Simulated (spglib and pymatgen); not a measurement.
**Ti5CuSb2: one structure**

A powder of Ti₅CuSb₂ is tetragonal.

Simulated powder pattern, Cu Kα, λ = 1.54184 Å (kinematic, ideal powder, no thermal factors, no anomalous dispersion; the 18 strongest lines at most, above 1 %, up to 2θ = 90°):

| 2θ (°) | I/Imax (%) |
|---|---|
| 25.86 | 59 |
| 27.08 | 15 |
| 35.05 | 21 |
| 35.69 | 20 |
| 36.62 | 21 |
| 38.67 | 36 |
| 39.21 | 41 |
| 39.80 | 100 |
| 43.03 | 12 |
| 49.96 | 14 |
| 50.45 | 22 |
| 51.15 | 8.9 |
| 51.59 | 22 |
| 52.75 | 7.9 |
| 66.07 | 21 |
| 74.31 | 9.4 |
| 75.61 | 14 |
| 75.99 | 11 |

Q: Index the lines and give the lattice centring and cell parameters.

A: Centring I, a = b = 10.4123 Å, c = 5.1207 Å, α = β = γ = 90.00°. Lines: 25.86° (211), 27.08° (310), 35.05° (002), 35.69° (321), 36.62° (330), 38.67° (420), 39.21° (202), 39.80° (411), 43.03° (222), 49.96° (402), 50.45° (521), 51.15° (530), 51.59° (332), 52.75° (600), 66.07° (413), 74.31° (712)+(552), 75.61° (642), 75.99° (811)+(741). The structure behind the pattern has space group I4/mcm (No. 140); the lines alone need not fix it.

Structure: Materials Project mp-13020, relaxed with DFT. (spglib and pymatgen; tolerance 0.01 Å.)
